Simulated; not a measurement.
# How fast states decay through LuAlAs2

Wanted: the relaxed cell of LuAlAs2, its band edges and its decay constants. It is built by putting Lu for In, Al for Ga in the InGaAs2 structure of space group P-4m2, with the volume rescaled by atomic radii. The parent structure comes from the Materials Project.

Program: an electronic-structure code. Level of theory: LDA DFT, plane waves, PAW files, in the first sound run; inputs show where later runs differ. Results are calculated unless marked as measured.

This is a report of a sequence of runs, with most program output left out.

The structure was built from a prototype and need not be the compound's stable phase.

### 1. The structure

It takes space group P-4m2 (No. 115, tetragonal). Conventional cell: a = 4.469 Å, b = 4.469 Å, c = 6.306 Å, α = 90.00°, β = 90.00°, γ = 90.00°. Nearest to Lu lie 4 As at 2.80 Å. Al has 4 As at 2.67 Å nearest. As has 2 Al at 2.67 Å and 2 Lu at 2.80 Å nearest. It derives from InGaAs2. Lu for In, Al for Ga in the InGaAs2 structure of space group P-4m2. Farther neighbours are not listed.

### 2. Cell and atoms at rest

The substituted atoms don't fit the parent's cell, so cell and atoms relax together. A small smearing keeps the run stable in case the gap closes on the way.

File input.yaml:

```yaml
crystal:
  lattice:
    - [4.4687909683, 0.0, 0.0]
    - [0.0, 4.4687909683, 0.0]
    - [0.0, 0.0, 6.3061740965]
  atoms:
    - { symbol: Lu, position: [0.0, 0.0, 0.5] }
    - { symbol: Al, position: [0.5, 0.5, 0.0] }
    - { symbol: As, position: [0.5, 0.0, 0.768475] }
    - { symbol: As, position: [0.0, 0.5, 0.231525] }
kpoints:
  mp_grid: { grid: [6, 6, 4] }
scf:
  occupations: { method: gaussian, width: 0.03 }
hamiltonian:
  xc: lda
output:
  forces: true
  stress: true
relax:
  f_tol: 0.02
  max_steps: 60
  cell: {}
```

Command:

```console
dft run input.yaml --threads 2 --pin off --max-ram 4096MiB --backend cpu --events-out ev --progress --plain --runs-dir out
```

Run time: 41 s. Hardware: 2 threads of Arm Neoverse V2, shared host; peak memory 0.41 GiB.

The steps of the relaxation:

| step | energy less that of the first step (eV) | largest force component (eV/Å) | pressure (GPa) | volume (Å³) |
| --- | --- | --- | --- | --- |
| 1 | 0.0000 | 0.1315 | -8.01 | 125.93 |
| 2 | -0.6007 | 0.3868 | -2.30 | 108.93 |
| 3 | -0.6476 | 0.4132 | 1.32 | 101.84 |
| 4 | -0.6723 | 0.0585 | 0.03 | 104.02 |
| 5 | -0.6734 | 0.0002 | -0.04 | 104.02 |
| 6 | -0.6735 | 0.0015 | 0.01 | 103.91 |
| 7* | -0.6712 | 0.0017 | -0.01 | 103.91 |

Relaxation steps marked * repeat the geometry before them on a plane-wave basis chosen anew for their cell, so energy and pressure can jump there.

Forces are held to the 8 operations that the run works with; a distortion that breaks them can't arise in this run.

| conventional cell, symmetrised | before | after | change |
| --- | --- | --- | --- |
| a (Å) | 4.469 | 4.114 | -7.9 % |
| b (Å) | 4.469 | 4.114 | -7.9 % |
| c (Å) | 6.306 | 6.140 | -2.6 % |
| volume (Å³/atom) | 31.48 | 25.98 | -17.5 % |

The atoms that moved most (Å, as changes of fractional coordinates times the final cell):

```
atom     dx     dy      dz  length
 As4  0.000  0.000  -0.057   0.057
 As3  0.000  0.000   0.057   0.057
```

Final coordinates:

```xyz
4
Lattice="4.1138 0.0000 0.0000 0.0000 4.1138 0.0000 0.0000 0.0000 6.1399" Properties=species:S:1:pos:R:3 pbc="T T T"
Lu    0.0000    0.0000    3.0699
Al    2.0569    2.0569    0.0000
As    2.0569    0.0000    4.7753
As    0.0000    2.0569    1.3646
```

Numbers from this step:

| Item | Value |
| --- | --- |
| free energy | -24555.4507 eV |
| Fermi energy | 8.025 eV |
| pressure | -0.007937 GPa |

The largest force component on a free atom ends at 0.0017 eV/Å.

### 3. The bulk crystal and its band edges

The energy window and the wavevectors of the next steps follow from the band edges, so these are searched first, off the mesh as well.

File input.yaml:

```yaml
crystal:
  lattice:
    - [4.1138394153, 0.0, 0.0]
    - [0.0, 4.1138394153, 0.0]
    - [0.0, 0.0, 6.1398547998]
  atoms:
    - { symbol: Lu, position: [0.0, 0.0, 0.5] }
    - { symbol: Al, position: [0.5, 0.5, 0.0] }
    - { symbol: As, position: [0.5, 0.0, 0.777750872] }
    - { symbol: As, position: [0.0, 0.5, 0.222249128] }
kpoints:
  mp_grid: { grid: [6, 6, 4] }
  band_path: { path: [VBM, CBM], npoints: 30 }
scf:
  occupations: { method: fixed }
hamiltonian:
  xc: lda
output:
  eigenvalues: true
  write_potential: true
  write_density: true
  volumetric_format: npy
  elf: true
```

The job ended after 23 s (2 threads; peak memory 0.4 GiB; 46 s of CPU time).

Numbers from this step:

| Property | Result |
| --- | --- |
| Fermi energy | 7.686 eV |
| gap on the k-mesh | 0.6763 eV |
| gap on path | 0.6763 eV, by band count; negative where bands overlap |
| direct gap on path | 0.9199 eV |
| edge places on path | 0, 1.195 1/A along the path |

Electronic bands along the path, in eV, zero at the Fermi level (highest filled level under fixed occupations); v1 is the highest filled band, c1 the lowest empty one:

```csv
point,v4,v3,v2,v1,c1,c2,c3,c4
VBM,-1.75,-1.75,0.00,0.00,2.16,2.57,2.95,2.97
halfway,-2.42,-1.62,-0.88,-0.58,1.75,2.42,3.27,4.25
CBM,-2.18,-1.69,-1.69,-0.24,0.68,1.69,1.69,4.05
```

ELF in the ac plane at fractional y = 0.000, with atoms of Lu and As within 0.2 Å of it. It is the smooth field of the valence electrons, not physical close to the nuclei.

Ten even steps from '_' (0.02) to '@' (0.87), each cell a mean:
```
____..--++**######**++--____
__..--**####****####**++::__
__::**####**==--++######==..
..--##%%##++::..--**%%%%++::
__::##%%%%++::::::**%%%%++..
__..==%%%%##==--++##%%##::..
--::::++%%%%######%%##==::::
%%##==::++%%%%%%%%##==::++%%
@@@@##--::**%%%%##++::==%%@@
@@@@%%++..::**##++::::**@@@@
@@@@@@++__..--==::__::**@@@@
@@@@##--____....____..==%%@@
++++::..______________..--++
..__________________________
____________________________
____________________________
____________________________
____________________________
__________..::::::..________
______..::==++++++--::______
```
Columns run along a (4.1 Å), rows up along c (6.1 Å). Atoms in or near the plane, at fractional coordinates: Lu at (0.00, 0.50), As at (0.50, 0.78).

Electrostatic potential energy in the ac plane at fractional y = 0.000, with atoms of Lu and As within 0.2 Å of it. With pseudopotentials it is smooth inside the atoms' cores, unlike the true potential.

Ten even steps from '0' (-62 eV) to '9' (13 eV), each cell a mean:
```
99999988899999
99999877789999
99997788778999
99997899977999
99987899977999
88987799878998
67888777778887
23688888888753
00378999998620
00268999998510
00368999998510
12578999998742
56789999999875
88899999999988
99999999999999
99999999999999
99999999999999
99999999999999
99999999999999
99999999999999
```
Columns run along a (4.1 Å; values clipped at the 3rd and 97th percentile), rows up along c (6.1 Å). Atoms in or near the plane, at fractional coordinates: Lu at (0.00, 0.50), As at (0.50, 0.78).

Valence density in the ac plane at fractional y = 0.000, with atoms of Lu and As within 0.2 Å of it. It is the smooth field of the valence electrons, not physical close to the nuclei.

Ten steps, logarithmic in the rise over the least value, from '0' (0 e/Å³) to '9' (41 e/Å³), each cell a mean:
```
00000011100000
00001122210000
00001356421000
00012588741100
00012589741100
00112367531100
21111233221111
54211111111135
87421000001257
98520000001379
98520000001368
65310000000146
32100000000023
00000000000000
00000000000000
00000000000000
00000000000000
00000000000000
00000000000000
00000000000000
```
Columns run along a (4.1 Å), rows up along c (6.1 Å). Atoms in or near the plane, at fractional coordinates: Lu at (0.00, 0.50), As at (0.50, 0.78).

The searched edges give 0.676 eV, as on the mesh.

### 4. Complex bands, plane (100), k-mesh 6×4×6

This step: LDA DFT, plane waves, PAW files; complex bands by layer matching along the plane's normal.

The same crystal is laid in a cell whose first two vectors span the (100) plane (indices of the standard conventional cell, whose axes can be ordered otherwise than in the bulk input). At fixed energy and wavevector in the plane the solver finds all kz, real and complex. A few wavevectors are listed, (0, 0) and (-0.5, 0) in units of the plane's reciprocal vectors; the slowest state needn't be among them.

File input.yaml:

```yaml
crystal:
  lattice:
    - [4.113839415, 0.0, 0.0]
    - [0.0, 6.1398548, 0.0]
    - [0.0, 0.0, 4.113839415]
  atoms:
    - { symbol: Lu, position: [0.0, 0.5, 0.0] }
    - { symbol: Al, position: [0.5, 0.0, 0.5] }
    - { symbol: As, position: [0.0, 0.777750872, 0.5] }
    - { symbol: As, position: [0.5, 0.222249128, 0.0] }
kpoints:
  mp_grid: { grid: [6, 4, 6] }
scf:
  occupations: { method: fixed }
hamiltonian:
  xc: lda
output:
  eigenvalues: true
  transmission:
    leads: [[0, 0]]
    kpoints: [[0.0, 0.0], [-0.5, 0.0]]
    e_range: [-1.0, 1.68]
    de: 0.05
```

Wall time 34 s (2 threads); peak memory 0.76 GiB.

Numbers from this step:

- level to which the leads are filled: 0.3382 eV from the Fermi level
- decay constant at the filling level, zone centre: 0.1099 Å⁻¹
- decay constant at the filling level, slowest listed point: 0.1099 Å⁻¹

K parallel (0, 0); values up to 1.5 1/Å, a degenerate pair printed once or twice; energies at which all values exceed this have no row. The Im kz of the slowest decaying states by energy, zero at the highest filled level on the SCF mesh:

| energy (eV) | decay 1 (Å⁻¹) | decay 2 (Å⁻¹) | decay 3 (Å⁻¹) | decay 4 (Å⁻¹) |
| --- | --- | --- | --- | --- |
| -1.00 | 0.117 | 0.274 | 0.377 | 0.535 |
| -0.85 | 0.136 | 0.214 | 0.384 | 0.449 |
| -0.75 | 0.144 | 0.291 | 0.370 | 0.434 |
| -0.60 | 0.140 | 0.157 | 0.347 | 0.492 |
| -0.45 | 0.081 | 0.172 | 0.381 | 0.545 |
| -0.35 | 0.0999 | 0.183 | 0.398 | 0.590 |
| -0.20 | 0.114 | 0.199 | 0.304 | 0.418 |
| -0.05 | 0.119 | 0.214 | 0.423 | 0.433 |
| 0.00 | 0.119 | 0.218 | 0.437 | 0.449 |
| 0.05 | 0.119 | 0.222 | 0.441 | 0.471 |
| 0.20 | 0.116 | 0.232 | 0.451 | 0.517 |
| 0.30 | 0.112 | 0.237 | 0.456 | 0.523 |
| 0.45 | 0.103 | 0.242 | 0.461 | 0.475 |
| 0.60 | 0.0888 | 0.242 | 0.423 | 0.465 |
| 0.70 | 0.0744 | 0.237 | 0.385 | 0.467 |
| 0.85 | 0.0287 | 0.213 | 0.331 | 0.469 |
| 1.00 | 0.136 | 0.298 | 0.469 | 0.527 |
| 1.10 | 0.0619 | 0.288 | 0.468 | 0.515 |
| 1.25 | 0.280 | 0.467 | 0.498 | 0.594 |
| 1.40 | 0.273 | 0.464 | 0.480 | 0.586 |
| 1.50 | 0.269 | 0.462 | 0.468 | 0.578 |
| 1.65 | 0.262 | 0.450 | 0.457 | 0.564 |

K parallel (0, 0). Table of Re kz of states that move upwards by energy, zero at the highest filled level on the SCF mesh:

| energy (eV) | channel 1 (Å⁻¹) | channel 2 (Å⁻¹) |
| --- | --- | --- |
| -1.00 | -0.407 | -0.184 |
| -0.95 | -0.349 | -0.163 |
| -0.85 | -0.158 | - |
| -0.80 | -0.134 | - |
| -0.70 | -0.0928 | - |
| -0.65 | -0.0690 | - |
| -0.55 | 0.167 | - |
| -0.50 | 0.287 | - |
| -0.45 | 0.384 | - |
| -0.35 | 0.597 | - |
| -0.30 | - | - |
| -0.20 | - | - |
| -0.15 | - | - |
| -0.05 | - | - |
| 0.00 | - | - |
| 0.05 | - | - |
| 0.15 | - | - |
| 0.20 | - | - |
| 0.30 | - | - |
| 0.35 | - | - |
| 0.45 | - | - |
| 0.50 | - | - |
| 0.60 | - | - |
| 0.65 | - | - |
| 0.70 | - | - |
| 0.80 | - | - |
| 0.85 | - | - |
| 0.95 | 0.0655 | - |
| 1.00 | 0.0934 | - |
| 1.10 | 0.166 | - |
| 1.15 | 0.0108 | 0.204 |
| 1.20 | 0.0556 | 0.240 |
| 1.30 | 0.0894 | 0.303 |
| 1.35 | 0.101 | 0.330 |
| 1.45 | 0.122 | 0.381 |
| 1.50 | 0.131 | 0.405 |
| 1.60 | 0.148 | 0.448 |
| 1.65 | 0.157 | 0.469 |

K parallel (-0.5, 0); values up to 1.5 1/Å, a degenerate pair printed once or twice; energies at which all values exceed this have no row. Im kz of the slowest decaying states against energy, zero at the highest filled level on the SCF mesh:

| energy (eV) | decay 1 (Å⁻¹) | decay 2 (Å⁻¹) | decay 3 (Å⁻¹) | decay 4 (Å⁻¹) |
| --- | --- | --- | --- | --- |
| -1.000 | 0.0839 | 0.338 | 0.383 | 0.471 |
| -0.800 | 0.130 | 0.337 | 0.357 | 0.483 |
| -0.600 | 0.158 | 0.275 | 0.363 | 0.480 |
| -0.400 | 0.126 | 0.177 | 0.360 | 0.461 |
| -0.200 | 0.190 | 0.238 | 0.242 | 0.349 |
| 0.000 | 0.200 | 0.287 | 0.325 | 0.332 |
| 0.200 | 0.207 | 0.291 | 0.307 | 0.370 |
| 0.400 | 0.211 | 0.272 | 0.284 | 0.400 |
| 0.600 | 0.120 | 0.212 | 0.269 | 0.313 |
| 0.800 | 0.212 | 0.247 | 0.305 | 0.437 |
| 1.000 | 0.210 | 0.216 | 0.282 | 0.449 |
| 1.200 | 0.173 | 0.205 | 0.247 | 0.458 |
| 1.400 | 0.0960 | 0.196 | 0.199 | 0.464 |
| 1.600 | 0.112 | 0.191 | 0.468 | 0.677 |

At the listed wavevectors the last open channel is at -0.25 eV and the next at +0.70 eV on the grid. At +0.35 eV, the grid energy nearest the filling level (the middle of the gap on the SCF mesh), the slowest state at the listed wavevectors decays with κ = 0.110 Å⁻¹, its amplitude falling by e over 9.1 Å. Through 1 nm of this crystal that state's transmission falls by exp(−2 × 0.110 Å⁻¹ × 10 Å) = 0.11.

### 5. Complex bands, plane (001), k-mesh 6×6×4

The same for the (001) plane, at (0, 0), (-0.5, -0.5) and (0.5, 0), to see how the decay depends on direction.

File input.yaml:

```yaml
crystal:
  lattice:
    - [4.113839415, 0.0, 0.0]
    - [0.0, 4.113839415, 0.0]
    - [0.0, 0.0, 6.1398548]
  atoms:
    - { symbol: Lu, position: [0.0, 0.0, 0.5] }
    - { symbol: Al, position: [0.5, 0.5, 0.0] }
    - { symbol: As, position: [0.5, 0.0, 0.777750872] }
    - { symbol: As, position: [0.0, 0.5, 0.222249128] }
kpoints:
  mp_grid: { grid: [6, 6, 4] }
scf:
  occupations: { method: fixed }
hamiltonian:
  xc: lda
output:
  eigenvalues: true
  transmission:
    leads: [[0, 0]]
    kpoints: [[0.0, 0.0], [-0.5, -0.5], [0.5, 0.0]]
    e_range: [-1.0, 1.68]
    de: 0.05
```

The job ended after 29 s (2 threads; peak memory 0.48 GiB).

Numbers from this step:

* decay constant at the filling level, zone centre: 0.2027 Å⁻¹
* decay constant at the filling level, slowest listed point: 0.1298 Å⁻¹

K parallel (0, 0); values up to 1.5 1/Å, a degenerate pair printed once or twice; energies at which all values exceed this have no row. The Im kz of the slowest decaying states by energy, zero at the highest filled level on the SCF mesh:

```csv
energy (eV),decay 1 (Å⁻¹),decay 2 (Å⁻¹),decay 3 (Å⁻¹),decay 4 (Å⁻¹)
-1.000,0.183,0.485,0.778,1.40
-0.800,0.0814,0.156,0.459,0.752
-0.600,0.0547,0.133,0.431,0.725
-0.400,0.162,0.401,0.697,1.35
-0.200,0.181,0.367,0.667,1.34
0.000,0.00388,0.192,0.330,0.637
0.200,0.190,0.198,0.286,0.605
0.400,0.210,0.223,0.255,0.572
0.600,0.180,0.298,0.538,1.27
0.800,0.120,0.327,0.502,1.25
1.000,0.0998,0.349,0.466,1.22
1.200,0.364,0.430,1.20,1.22
1.400,0.374,0.394,1.17,1.21
1.600,0.361,0.380,1.14,1.19
```

K parallel (0, 0). The Re kz of states that move upwards by energy, zero at the highest filled level on the SCF mesh:

```
energy (eV)  channel 1 (Å⁻¹)  channel 2 (Å⁻¹)
      -1.00          -0.0847                -
      -0.85                -                -
      -0.75                -                -
      -0.60                -                -
      -0.50            0.112            0.112
      -0.35            0.208            0.208
      -0.25            0.266            0.266
      -0.10            0.365            0.365
       0.00                -                -
       0.15                -                -
       0.25                -                -
       0.40                -                -
       0.50                -                -
       0.65                -                -
       0.75                -                -
       0.90           0.0708                -
       1.00            0.144                -
       1.15           0.0117            0.208
       1.25           0.0935            0.241
       1.40            0.156            0.285
       1.50            0.192            0.312
       1.65            0.241            0.349
```

K parallel (-0.5, -0.5); values up to 1.5 1/Å, a degenerate pair printed once or twice; energies at which all values exceed this have no row. Table of Im kz of the slowest decaying states by energy, zero at the highest filled level on the SCF mesh:

| energy (eV) | decay 1 (Å⁻¹) | decay 2 (Å⁻¹) | decay 3 (Å⁻¹) | decay 4 (Å⁻¹) |
| --- | --- | --- | --- | --- |
| -1.00 | 0.218 | 0.656 | 1.23 | - |
| -0.85 | 0.219 | 0.657 | 1.24 | - |
| -0.75 | 0.217 | 0.655 | 1.24 | - |
| -0.60 | 0.214 | 0.650 | 1.24 | - |
| -0.45 | 0.208 | 0.642 | 1.25 | 1.49 |
| -0.35 | 0.203 | 0.635 | 1.25 | 1.48 |
| -0.20 | 0.0640 | 0.194 | 0.624 | 1.25 |
| -0.05 | 0.132 | 0.181 | 0.610 | 1.24 |
| 0.00 | 0.147 | 0.176 | 0.605 | 1.24 |
| 0.05 | 0.160 | 0.171 | 0.600 | 1.24 |
| 0.20 | 0.153 | 0.192 | 0.583 | 1.24 |
| 0.30 | 0.138 | 0.210 | 0.571 | 1.24 |
| 0.45 | 0.110 | 0.232 | 0.551 | 1.23 |
| 0.60 | 0.0650 | 0.250 | 0.528 | 1.23 |
| 0.70 | 0.261 | 0.511 | 1.23 | 1.39 |
| 0.85 | 0.274 | 0.483 | 1.22 | 1.37 |
| 1.00 | 0.286 | 0.450 | 1.21 | 1.36 |
| 1.10 | 0.293 | 0.425 | 1.21 | 1.35 |
| 1.25 | 0.302 | 0.381 | 1.20 | 1.33 |
| 1.40 | 0.310 | 0.322 | 1.20 | 1.31 |
| 1.50 | 0.269 | 0.314 | 1.19 | 1.30 |
| 1.65 | 0.129 | 0.320 | 1.18 | 1.28 |

K parallel (-0.5, -0.5). The Re kz of states that move upwards, channel 1 by energy, zero at the highest filled level on the SCF mesh:

```
energy (eV)  Re kz of states that move upwards, channel 1 (Å⁻¹)
      -1.00                                              -0.302
      -0.90                                              -0.276
      -0.80                                              -0.250
      -0.75                                              -0.237
      -0.65                                              -0.209
      -0.55                                              -0.179
      -0.45                                              -0.144
      -0.35                                              -0.102
      -0.25                                             -0.0246
      -0.20                                                   -
      -0.10                                                   -
       0.00                                                   -
       0.10                                                   -
       0.20                                                   -
       0.30                                                   -
       0.35                                                   -
       0.45                                                   -
       0.55                                                   -
       0.65                                                   -
       0.75                                              0.0653
       0.85                                               0.102
       0.90                                               0.116
       1.00                                               0.141
       1.10                                               0.164
       1.20                                               0.184
       1.30                                               0.204
       1.40                                               0.222
       1.45                                               0.231
       1.55                                               0.248
       1.65                                               0.265
```

K parallel (0.5, 0); values up to 1.5 1/Å, a degenerate pair printed once or twice; energies at which all values exceed this have no row. Table of Im kz of the slowest decaying states by energy, zero at the highest filled level on the SCF mesh:

```csv
energy (eV),decay 1 (Å⁻¹),decay 2 (Å⁻¹),decay 3 (Å⁻¹),decay 4 (Å⁻¹)
-1.00,0.0647,0.206,0.578,0.806
-0.85,0.163,0.371,0.521,0.787
-0.75,0.0416,0.197,0.419,0.475
-0.60,0.139,0.231,0.380,0.463
-0.45,0.178,0.189,0.255,0.489
-0.35,0.215,0.267,0.501,0.721
-0.20,0.247,0.279,0.295,0.513
-0.05,0.273,0.287,0.388,0.520
0.00,0.281,0.289,0.407,0.521
0.05,0.289,0.291,0.424,0.522
0.20,0.292,0.309,0.460,0.522
0.30,0.292,0.322,0.477,0.520
0.45,0.288,0.338,0.496,0.516
0.60,0.281,0.352,0.509,0.509
0.70,0.274,0.361,0.504,0.515
0.85,0.260,0.372,0.493,0.522
1.00,0.242,0.382,0.481,0.510
1.10,0.227,0.387,0.472,0.492
1.25,0.197,0.395,0.456,0.464
1.40,0.155,0.400,0.435,0.439
1.50,0.114,0.404,0.414,0.425
1.65,0.381,0.403,0.407,0.518
```

At the listed wavevectors the last open channel is at -0.05 eV and the next at +0.70 eV on the grid. At +0.35 eV, the grid energy nearest the filling level (the middle of the gap on the SCF mesh), the slowest state at the listed wavevectors decays with κ = 0.130 Å⁻¹, its amplitude falling by e over 7.7 Å; the first such run, plane (100), gave 0.110 Å⁻¹.

[end of part 1 of 2]

[Logs are printed without paths, hosts, clocks, repeated set-up lines and the standing remarks that a program may print on its own settings, such as how far it seeks lower states.]

[Hosts, paths, dates, database ids (printed as entryN), source tags and the programs' standing remarks are cut or masked in the printed files.]
